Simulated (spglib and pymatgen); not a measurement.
## NaMgSO4F: a form to analyse

```cif
data_F4Mg4Na4O16S4
_chemical_formula_sum 'Na4 Mg4 S4 O16 F4'
_space_group_name_H-M_alt 'C2/c'
_space_group_IT_number 15
_space_group_name_Hall '-C 2yc'
_cell_length_a 6.77263
_cell_length_b 8.64294
_cell_length_c 7.18658
_cell_angle_alpha 90.000
_cell_angle_beta 113.937
_cell_angle_gamma 90.000
loop_
_space_group_symop_operation_xyz
  'x, y, z'
  '-x, -y, -z'
  '-x, y, -z+1/2'
  'x, -y, z+1/2'
  'x+1/2, y+1/2, z'
  '-x+1/2, -y+1/2, -z'
  '-x+1/2, y+1/2, -z+1/2'
  'x+1/2, -y+1/2, z+1/2'
loop_
_atom_site_label
_atom_site_type_symbol
_atom_site_symmetry_multiplicity
_atom_site_Wyckoff_symbol
_atom_site_fract_x
_atom_site_fract_y
_atom_site_fract_z
_atom_site_occupancy
Na1 Na 4 e 0.00000 0.33075 0.25000 1
Mg1 Mg 4 a 0.00000 0.00000 0.00000 1
S1 S 4 e 0.00000 0.67844 0.25000 1
O1 O 8 f 0.09427 0.22265 0.63591 1
O2 O 8 f 0.33069 0.07609 0.10438 1
F1 F 4 e 0.00000 0.07782 0.25000 1
```

Q: Compute the powder pattern for Cu Kα radiation (λ = 1.54184 Å).

A: Simulated powder pattern, Cu Kα, λ = 1.54184 Å (kinematic, ideal powder, no thermal factors, no anomalous dispersion; the 30 strongest lines at most, above 1 %, up to 2θ = 90°):

| 2θ (°) | d (Å) | I/Imax (%) | hkl |
|---|---|---|---|
| 18.33 | 4.839 | 45 | (-1 1 1) |
| 24.66 | 3.610 | 31 | (021) |
| 25.60 | 3.479 | 22 | (111) |
| 27.09 | 3.292 | 85 | (-1 1 2) |
| 27.15 | 3.284 | 29 | (002) |
| 28.85 | 3.095 | 100 | (200) |
| 30.62 | 2.920 | 27 | (-2 0 2) |
| 33.68 | 2.661 | 16 | (-2 2 1) |
| 34.29 | 2.615 | 42 | (022) |
| 34.33 | 2.612 | 60 | (130) |
| 39.08 | 2.305 | 9.2 | (-1 1 3) |
| 39.24 | 2.296 | 38 | (131) |
| 40.27 | 2.240 | 10 | (-1 3 2) |
| 41.54 | 2.174 | 9.5 | (-3 1 1) |
| 42.52 | 2.126 | 14 | (-3 1 2) |
| 44.12 | 2.053 | 10 | (041) |
| 45.04 | 2.013 | 15 | (-2 2 3) |
| 45.18 | 2.007 | 11 | (310) |
| 51.33 | 1.780 | 13 | (-2 0 4) |
| 52.61 | 1.740 | 30 | (222)+(-1 1 4) |
| 52.70 | 1.737 | 22 | (-2 4 2) |
| 54.72 | 1.678 | 25 | (330) |
| 59.44 | 1.555 | 12 | (-1 5 2) |
| 61.32 | 1.512 | 21 | (-1 3 4) |
| 63.74 | 1.460 | 17 | (-4 0 4) |
| 65.07 | 1.433 | 11 | (-3 3 4) |
| 65.57 | 1.424 | 12 | (152) |
| 69.20 | 1.358 | 12 | (-3 5 2) |
| 73.14 | 1.294 | 9.9 | (134) |
| 85.34 | 1.137 | 8.9 | (530)+(-4 0 6) |

The structure is the DFT-relaxed one (GGA, GGA+U or r2SCAN) of Materials Project entry mp-864766. Analysis: spglib and pymatgen, 0.01 Å.
